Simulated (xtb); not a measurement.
C3H12BN, charge +1, doublet, from a rough starting geometry (a state made from the parent by changing its charge; the spin is typed, not shown lowest); GFN2-xTB run with xtb.

Here is a job for xtb.
```
$ xtb mol.xyz --gfn 2 --chrg 1 --uhf 1 --opt vtight --json

# file mol.xyz
17

B      0.68654751     1.01975796     0.98205676
H      1.87413567     0.92694808     0.74544881
H      0.35842446     2.08035078     0.72172566
H      0.41557520     0.72947219     2.14541454
C      0.27993134     0.27805355    -1.41052208
N     -0.04122446     0.02901012    -0.05498012
C     -1.47396842     0.08910942     0.20123564
C      0.43498639    -1.38515465     0.24086143
H     -0.20327555    -0.40021384    -2.08939416
H      1.36432799     0.31308015    -1.55942729
H     -0.06793091     1.34734165    -1.62209055
H     -1.68266716    -0.22330766     1.23647462
H     -1.94079653    -0.73298149    -0.48251743
H     -1.77702199     1.07905231     0.02057809
H     -0.02400492    -2.09557933    -0.38311567
H      1.52984084    -1.46149969     0.15264931
H      0.23854362    -1.67184904     1.25747145
```

The log (banner, timings and long lists left out):

```
   ID    Z sym.   atoms
    1    5 B      1
    2    1 H      2-4, 9-17
    3    6 C      5, 7, 8
    4    7 N      6

           -------------------------------------------------
          |                Calculation Setup                |
           -------------------------------------------------

           -------------------------------------------------
          |                 G F N 2 - x T B                 |
           -------------------------------------------------

          ...................................................
          :                      SETUP                      :
          :.................................................:
          :  # basis functions                  32          :
          :  # atomic orbitals                  32          :
          :  # shells                           22          :
          :  # electrons                        31          :
          :  max. iterations                   250          :
          :  Hamiltonian                  GFN2-xTB          :
          :  restarted?                      false          :
          :  GBSA solvation                  false          :
          :  PC potential                    false          :
          :  electronic temp.          300.0000000     K    :
          :  accuracy                    1.0000000          :
          :  -> integral cutoff          0.2500000E+02      :
          :  -> integral neglect         0.1000000E-07      :
          :  -> SCF convergence          0.1000000E-05 Eh   :
          :  -> wf. convergence          0.1000000E-03 e    :
          :  Broyden damping             0.4000000          :
          :  net charge                          1          :
          :  unpaired electrons                  1          :
          ...................................................

 iter      E             dE          RMSdq      gap      omega  full diag
   1    -16.2801816 -0.162802E+02  0.531E+00   10.88       0.0  T
   2    -16.4152196 -0.135038E+00  0.376E+00   10.60       1.0  T
   3    -16.4203966 -0.517697E-02  0.237E+00   10.29       1.0  T
   4    -16.4248219 -0.442533E-02  0.535E-01   10.48       1.0  T
   5    -16.4259843 -0.116236E-02  0.340E-01   10.36       1.0  T
   6    -16.4264415 -0.457253E-03  0.212E-01   10.43       1.0  T
   7    -16.4264860 -0.444876E-04  0.776E-02   10.45       1.0  T
   8    -16.4264882 -0.221912E-05  0.282E-02   10.46       1.0  T
   9    -16.4264906 -0.233936E-05  0.675E-03   10.46       3.6  T
  10    -16.4264906 -0.530398E-07  0.309E-03   10.46       7.8  T
  11    -16.4264906 -0.596715E-08  0.118E-03   10.46      20.5  T
  12    -16.4264907 -0.201419E-07  0.497E-04   10.46      48.8  T
  13    -16.4264907 -0.279226E-09  0.195E-04   10.46     124.2  T

   *** convergence criteria satisfied after 13 iterations ***

         :::::::::::::::::::::::::::::::::::::::::::::::::::::
         ::                     SUMMARY                     ::
         :::::::::::::::::::::::::::::::::::::::::::::::::::::
         :: total energy             -16.208598814550 Eh    ::
         :: gradient norm              0.134244956362 Eh/a0 ::
         :: HOMO-LUMO gap             10.462059888122 eV    ::
         ::.................................................::
         :: SCC energy               -16.426469246612 Eh    ::
         :: -> isotropic ES            0.100170341695 Eh    ::
         :: -> anisotropic ES         -0.008406442550 Eh    ::
         :: -> anisotropic XC          0.014389669611 Eh    ::
         :: -> dispersion             -0.008125657887 Eh    ::
         :: repulsion energy           0.217870432062 Eh    ::
         :: add. restraining           0.000000000000 Eh    ::
         :: total charge               1.000000000000 e     ::
         :::::::::::::::::::::::::::::::::::::::::::::::::::::

      -----------------------------------------------------------
     |                   =====================                   |
[...]
 * total energy  :   -16.2085988 Eh     change       -0.4387246E-10 Eh
 * total energy  :   -16.2246922 Eh     change       -0.1609343E-01 Eh
 * total energy  :   -16.2287106 Eh     change       -0.4018334E-02 Eh
 * total energy  :   -16.2295338 Eh     change       -0.8231773E-03 Eh
 * total energy  :   -16.2313535 Eh     change       -0.1819737E-02 Eh
 * total energy  :   -16.2316325 Eh     change       -0.2790504E-03 Eh
 * total energy  :   -16.2316841 Eh     change       -0.5160135E-04 Eh
 * total energy  :   -16.2316866 Eh     change       -0.2416252E-05 Eh
 * total energy  :   -16.2316871 Eh     change       -0.5541549E-06 Eh
 * total energy  :   -16.2316875 Eh     change       -0.3605959E-06 Eh
 * total energy  :   -16.2316877 Eh     change       -0.2603334E-06 Eh
 * total energy  :   -16.2316878 Eh     change       -0.8176754E-07 Eh
   *** GEOMETRY OPTIMIZATION CONVERGED AFTER 12 ITERATIONS ***
         :: total energy             -16.231687814396 Eh    ::
[...]
        32                          0.2942740               8.0076
      -------------------------------------------------------------
                  HL-Gap            0.3810322 Eh           10.3684 eV
             Fermi-level           -0.4974783 Eh          -13.5371 eV

     #   Z          covCN         q      C6AA      α(0)
     1   5 B        3.631     0.116    20.231     7.339
     2   1 H        0.921     0.142     1.447     1.881
     3   1 H        0.921     0.138     1.479     1.902
     4   1 H        0.938    -0.024     3.504     2.927
     5   6 C        3.719    -0.097    22.478     6.772
     6   7 N        3.547     0.062    20.163     6.669
     7   6 C        3.722    -0.093    22.386     6.757
     8   6 C        3.722    -0.093    22.389     6.758
     9   1 H        0.924     0.093     1.851     2.128
    10   1 H        0.925     0.090     1.880     2.144
    11   1 H        0.925     0.090     1.878     2.143
    12   1 H        0.925     0.100     1.783     2.088
    13   1 H        0.924     0.097     1.813     2.106
    14   1 H        0.925     0.091     1.873     2.140
    15   1 H        0.924     0.097     1.811     2.105
    16   1 H        0.925     0.091     1.874     2.141
    17   1 H        0.925     0.100     1.781     2.087

 Mol. C6AA /au·bohr⁶  :       1569.264693
 Mol. C8AA /au·bohr⁸  :      33441.091326
 Mol. α(0) /au        :         60.085898

Wiberg/Mayer (AO) data.
largest (>0.10) Wiberg bond orders for each atom

 ---------------------------------------------------------------------------
     #   Z sym  total        # sym  WBO       # sym  WBO       # sym  WBO
 ---------------------------------------------------------------------------
     1   5 B    3.350 --     4 H    0.988     6 N    0.840     3 H    0.726
                             2 H    0.722
     2   1 H    0.914 --     1 B    0.722     3 H    0.172
     3   1 H    0.918 --     1 B    0.726     2 H    0.172
     4   1 H    0.999 --     1 B    0.988
     5   6 C    3.940 --    10 H    0.977    11 H    0.977     9 H    0.975
                             6 N    0.970
     6   7 N    3.745 --     5 C    0.970     8 C    0.961     7 C    0.961
                             1 B    0.840
     7   6 C    3.937 --    14 H    0.976    12 H    0.975    13 H    0.966
                             6 N    0.961
     8   6 C    3.937 --    16 H    0.976    17 H    0.975    15 H    0.966
                             6 N    0.961
     9   1 H    0.991 --     5 C    0.975
    10   1 H    0.992 --     5 C    0.977
    11   1 H    0.992 --     5 C    0.977
    12   1 H    0.990 --     7 C    0.975
    13   1 H    0.991 --     7 C    0.966
    14   1 H    0.992 --     7 C    0.976
    15   1 H    0.991 --     8 C    0.966
    16   1 H    0.992 --     8 C    0.976
    17   1 H    0.990 --     8 C    0.975
 ---------------------------------------------------------------------------

Topologies differ in total number of bonds
Writing topology from bond orders to xtbtopo.mol

molecular dipole:
                 x           y           z       tot (Debye)
 q only:        0.358       0.474       0.106
   full:        0.315       0.411      -0.137       1.362
molecular quadrupole (traceless):
                xx          xy          yy          xz          yz          zz
 q only:        0.560       1.973       1.748       0.755       0.912      -2.307
  q+dip:        0.864       2.061       2.077       0.329       0.294      -2.940
   full:        1.182       1.648       2.157       0.482       0.508      -3.338

optimized geometry written to: xtbopt.xyz

           -------------------------------------------------
          | TOTAL ENERGY              -16.231687814396 Eh   |
          | GRADIENT NORM               0.000080178187 Eh/α |
          | HOMO-LUMO GAP              10.368414106500 eV   |
           -------------------------------------------------

normal termination of xtb
```
